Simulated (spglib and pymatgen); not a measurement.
The cell below is in an arbitrary setting: basis, origin, orientation and order of atoms are not standard.

```
CELL_PARAMETERS angstrom
     -2.37036    -6.55040    -0.90680
      3.50152     0.84010     4.82459
     -3.27322    -0.39338     6.18544
ATOMIC_POSITIONS crystal
  F  0.05111 0.88730 0.84635
  F  0.23661 0.40120 0.10905
  F  0.50641 0.35100 0.38675
  F  0.39541 0.78570 0.27605
  F  0.86511 0.92050 0.19265
  F  0.76731 0.93430 0.57425
  F  0.36031 0.43510 0.69715
  F  0.48191 0.03380 0.81155
  F  0.11971 0.89510 0.45405
  F  0.96851 0.52180 0.30245
  F  0.93401 0.32770 0.73365
  F  0.61851 0.39990 0.94855
  Na 0.64501 0.77420 0.99425
  Na 0.41441 0.87650 0.57375
  Na 0.90081 0.36560 0.05295
  Sm 0.73361 0.53500 0.56715
  Sm 0.14511 0.27950 0.48835
  Sm 0.23951 0.03580 0.06635
```

Task: Reduce this cell to its standard setting and name the space group.

Result: Triclinic, point group 1, Pearson symbol aP18; the primitive cell holds 18 atoms. Sites, in one of the equivalent choices of origin:

Space group P1 (No. 1); a = 6.0202 Å, b = 7.0092 Å, c = 7.0168 Å, α = 62.41°, β = 64.68°, γ = 64.67°

```
atom  site  symmetry       x       y       z
----  ----  --------  ------  ------  ------
Na      1a         1  0.6661  0.4856  0.1649
Na      1a         1  0.6634  0.0064  0.6785
Na      1a         1  0.3305  0.4269  0.9091
Sm      1a         1  0.0027  0.9998  0.9977
Sm      1a         1  0.9976  0.4990  0.5036
Sm      1a         1  0.3357  0.9210  0.4092
F       1a         1  0.3683  0.0069  0.0314
F       1a         1  0.3659  0.5417  0.5007
F       1a         1  0.5950  0.1663  0.1981
F       1a         1  0.5916  0.7087  0.6595
F       1a         1  0.0375  0.2790  0.3152
F       1a         1  0.0459  0.8194  0.7705
F       1a         1  0.2567  0.6253  0.1292
F       1a         1  0.2761  0.1298  0.6244
F       1a         1  0.9827  0.3812  0.8826
F       1a         1  0.9767  0.8867  0.3838
F       1a         1  0.7546  0.7351  0.2326
F       1a         1  0.7532  0.2442  0.7460
```

The structure is the DFT-relaxed one (GGA, GGA+U or r2SCAN) of Materials Project entry mp-1220915. By spglib and pymatgen, symprec 0.01 Å.
